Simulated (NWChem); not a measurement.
Molecule: CH₄ClGaO; SMILES [Cl][Ga]([CH3])[OH]

```xyz
8

Ga    -0.0301    -0.3114     0.0001
Cl     0.1560     1.8437     0.0000
C      1.4912    -1.5154    -0.0001
H      2.1063    -1.3426    -0.8953
H      1.1470    -2.5586     0.0092
H      2.1175    -1.3300     0.8847
O     -1.7081    -0.8957    -0.0001
H     -2.3723    -0.1983    -0.0005
```
Atoms are numbered in this order, from 1.

Program: NWChem. Pople sets run with spherical d functions. Coordinates come from a PBE0/def2-SVP optimisation.

Q: Order these by “dipole (D)”, lowest first: TPSS/6-31G*; TPSS/3-21G; TPSS/6-311G**; TPSS/STO-3G.

A: TPSS/6-31G* (1.42), TPSS/6-311G** (1.50), TPSS/3-21G (1.70), TPSS/STO-3G (2.00)
